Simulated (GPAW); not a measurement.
# Sc2NO2 MXene monolayer in an electric field, part 2 of 2

How does Sc2NO2 MXene monolayer screen a perpendicular field?

GPAW 26.7.0; GPAW, PAW setups; layer in a repeated cell with vacuum, relaxation of atoms and in-plane cell (the session's first sound run).

So far, dipole along the normal (e·Å): step 2 (relaxing the atoms) -1.5e-4; step 3 (plane waves, PBE) -9.1e-5; step 4 (In a field) -0.0542; step 5 (field on) -0.0271.

## (7) Field on

Contents of run.py:

```python
import json
import numpy as np
from ase import Atoms
from gpaw import GPAW, PW
from gpaw.external import ConstantElectricField

slab = Atoms(
    ['O', 'Sc', 'N', 'Sc', 'O'],
    positions=[
        [0.00000, 1.84709, 8.00000],
        [1.59962, 0.92354, 8.80792],
        [0.00000, 0.00000, 10.23949],
        [0.00000, 1.84709, 11.67108],
        [1.59962, 0.92354, 12.47899]],
    cell=[[3.19925, -0.0, 0.0], [-1.59962, 2.77063, 0.0], [0.0, 0.0, 20.479]],
    pbc=[True, True, False])

slab.calc = GPAW(mode=PW(500), xc='PBE', kpts={'size': (12, 12, 1), 'gamma': True},
                 occupations={'name': 'fermi-dirac', 'width': 0.05}, nbands='160%',
                 convergence={'density': 1e-05}, maxiter=200,
                 poissonsolver={'dipolelayer': 'xy'},
                 external=ConstantElectricField(0.05, [0, 0, 1]),
                 symmetry={'tolerance': 1e-3}, txt='slab.txt')
result = {}
energy = slab.get_potential_energy()
fermi = slab.calc.get_fermi_level()
v = slab.calc.get_electrostatic_potential().mean((0, 1)) - fermi
n = slab.calc.get_pseudo_density().mean((0, 1))
L = slab.cell[2, 2]
z = np.arange(len(v)) * L / len(v)
low, high = slab.positions[:, 2].min(), slab.positions[:, 2].max()
below, above = np.interp([low - 5.8, high + 5.8], z, v)
slopes = [np.interp(x, z, np.gradient(v, z)) for x in (low - 5.8, high + 5.8)]
eps = np.array([[slab.calc.get_eigenvalues(k, s) for k in range(len(slab.calc.get_ibz_k_points()))]
                for s in range(slab.calc.get_number_of_spins())]) - fermi
top, bottom = eps[eps < 0].max(), eps[eps > 0].min()
dipole = slab.get_dipole_moment()[2]
print(f'energy {energy:.4f} eV, Fermi level {fermi:.4f} eV, dipole {dipole:.5f} e A')
print(f'potential 5.8 A off the faces, from the Fermi level: lower {below:.4f} eV, upper {above:.4f} eV')
print(f'slope of the potential there: lower {slopes[0]:.5f}, upper {slopes[1]:.5f} eV/A')
print(f'nearest levels on the mesh: {top:.4f} and {bottom:.4f} eV')
print('magnetic moment', round(slab.get_magnetic_moment(), 3))
result.update(energy=energy, fermi=fermi, dipole=dipole, below=below, above=above, slopes=slopes, edges=[top, bottom],
              z=z.tolist(), v=v.tolist(), n=n.tolist(), positions=slab.positions.tolist(),
              forces=slab.get_forces(apply_constraint=False).tolist(), moments=slab.get_magnetic_moments().tolist())
json.dump(result, open('result.json', 'w'))
```

Launch:

```
$ OMP_NUM_THREADS=1 OPENBLAS_NUM_THREADS=1 python run.py
```

Run time: 5.5 min. Hardware: 1 thread of Arm Neoverse V1, shared host; peak memory 0.52 GiB.

## (8) In a field

Edit run.py of step 7 so:

```diff
@@ -21,3 +21,3 @@
                  poissonsolver={'dipolelayer': 'xy'},
-                 external=ConstantElectricField(0.05, [0, 0, 1]),
+                 external=ConstantElectricField(0.1, [0, 0, 1]),
                  symmetry={'tolerance': 1e-3}, txt='slab.txt')
```

The job ended after 5.3 min (1 thread; peak memory 0.52 GiB).

The dipole is now 0.0271 e Å, against -9.1e-5 in the run without a field.

## (9) In a field

Edit run.py of step 8 so:

```diff
@@ -21,3 +21,3 @@
                  poissonsolver={'dipolelayer': 'xy'},
-                 external=ConstantElectricField(0.1, [0, 0, 1]),
+                 external=ConstantElectricField(0.2, [0, 0, 1]),
                  symmetry={'tolerance': 1e-3}, txt='slab.txt')
```

It took 5.3 min on 1 thread; peak memory 0.52 GiB.

Table of electrostatic potential energy of an electron (without an applied field's), less the Fermi level, planar mean by z:

z (Å), electrostatic potential energy of an electron (without an applied field's), less the Fermi level, planar mean (eV) and a bar from the least value:
```
      0.0        7.4 #############################
      0.5        8.0 ##############################
      1.0        8.0 ##############################
      1.5        8.0 ##############################
      2.0        8.0 ##############################
      2.5        8.0 ##############################
      3.0        8.0 ##############################
      3.5        8.0 ##############################
      4.0        8.0 ##############################
      4.5        8.0 ##############################
      5.0        8.0 ##############################
      5.5        8.0 ##############################
      6.0        8.0 ##############################
      6.5        7.8 ##############################
      7.0        7.2 #############################
      7.5        3.3 #######################
      8.0       -9.8 ####
      8.5      -11.2 ##
      9.0      -11.7 #
      9.5       -2.5 ###############
     10.0       -4.6 ############
     10.5       -4.2 ############
     11.0       -3.0 ##############
     11.5      -12.4 
     12.0      -11.6 #
     12.5      -10.4 ###
     13.0        2.7 ######################
     13.5        6.2 ###########################
     14.0        6.8 ############################
     14.5        6.9 ############################
     15.0        6.9 ############################
     15.5        6.9 ############################
     16.0        6.9 ############################
     16.5        6.9 ############################
     17.0        6.9 ############################
     17.5        6.9 ############################
     18.0        6.9 ############################
     18.5        6.9 ############################
     19.0        6.9 ############################
     19.5        6.9 ############################
     20.0        6.9 ############################
```

The dipole is now 0.0542 e Å, against -9.1e-5 in the run without a field.

## (10) Field on

Edit run.py of step 9 so:

```diff
@@ -21,3 +21,3 @@
                  poissonsolver={'dipolelayer': 'xy'},
-                 external=ConstantElectricField(0.2, [0, 0, 1]),
+                 external=ConstantElectricField(0.3, [0, 0, 1]),
                  symmetry={'tolerance': 1e-3}, txt='slab.txt')
```

Run time: 5.5 min. Hardware: 1 thread; peak memory 0.52 GiB.

The dipole is now 0.0813 e Å, against -9.1e-5 in the run without a field.

## (11) The series

The members are put on one axis.

This step: induced dipole against applied field (GPAW 26.7.0).

Table of dipole along the normal by field:

| field (V/Å) | dipole along the normal (e·Å) |
| --- | --- |
| -0.200 | -0.0542 |
| -0.100 | -0.0271 |
| -0.050 | -0.0135 |
| 0.000 | -9.1e-5 |
| 0.050 | 0.0135 |
| 0.100 | 0.0271 |
| 0.200 | 0.0542 |
| 0.300 | 0.0813 |

## (12) A changed run

One more run, with changed settings.

This step: GPAW, PAW setups; slab in vacuum (GPAW 26.7.0).

Edit run.py of step 10 so:

```diff
@@ -19,5 +19,5 @@
                  occupations={'name': 'fermi-dirac', 'width': 0.05}, nbands='160%',
-                 convergence={'density': 1e-05}, maxiter=200,
+                 convergence={'density': 1e-05}, maxiter=50,
                  poissonsolver={'dipolelayer': 'xy'},
-                 external=ConstantElectricField(0.3, [0, 0, 1]),
+                 external=ConstantElectricField(1.5, [0, 0, 1]),
                  symmetry={'tolerance': 1e-3}, txt='slab.txt')
```

It took 14 min on 1 thread; peak memory 0.47 GiB.

The run stopped without converging, so none of its numbers is a property of the system.

The fault put into the input: a field far too strong, under a cap of 50 iterations, which ended the run (field = 1.5).

## (13) Results

```json
{
 "work function, both faces": "7.45 eV",
 "dipole along the normal": "-9.1e-5 e Å",
 "induced dipole per field": "0.271 e Å per V/Å",
 "out-of-plane polarisability per area, α/(ε0 A)": "5.53 Å"
}
```

What this shows: The field induces 0.271 e Å per V/Å, a polarisable thickness α/(ε0 A) of 5.53 Å beside 4.48 Å between the outermost nuclei. A perfect conductor would give the distance between its two image planes; a dielectric of thickness t gives t(1 - 1/ε). The induced dipole is linear in the field over this range. The cell holds an odd number of electrons, so without spin polarisation it must come out metallic and without a moment, whatever its true state. The layer's cell and atoms come from the relaxation; spin-orbit coupling and temperature are left out.

[Logs are printed without paths, hosts, clocks, repeated set-up lines and the standing remarks that a program may print on its own settings, such as how far it seeks lower states.]

[Hosts, paths, dates, database ids (printed as entryN), source tags and the programs' standing remarks are cut or masked in the printed files.]
